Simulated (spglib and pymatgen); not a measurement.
# Y₂MgCu₂ in P4/mbm

Space group P4/mbm (No. 127); a = b = 7.6325 Å, c = 3.6975 Å, α = β = γ = 90.00°

```
atom  site  symmetry       x       y       z
----  ----  --------  ------  ------  ------
Y       4h      m.2m  0.1706  0.3294  0.5000
Mg      2a     4/m..  0.0000  0.0000  0.0000
Cu      4g      m.2m  0.3781  0.1219  0.0000
```

Task: List all atoms of the conventional cell.

Result: 10 atoms, in fractional coordinates:

| atom | x | y | z |
|---|---|---|---|
| Y | 0.1706 | 0.3294 | 0.5000 |
| Y | 0.3294 | 0.8294 | 0.5000 |
| Y | 0.6706 | 0.1706 | 0.5000 |
| Y | 0.8294 | 0.6706 | 0.5000 |
| Mg | 0.0000 | 0.0000 | 0.0000 |
| Mg | 0.5000 | 0.5000 | 0.0000 |
| Cu | 0.1219 | 0.6219 | 0.0000 |
| Cu | 0.3781 | 0.1219 | 0.0000 |
| Cu | 0.6219 | 0.8781 | 0.0000 |
| Cu | 0.8781 | 0.3781 | 0.0000 |

Structure: Materials Project mp-4901, relaxed with DFT. Analysis: spglib and pymatgen, 0.01 Å.
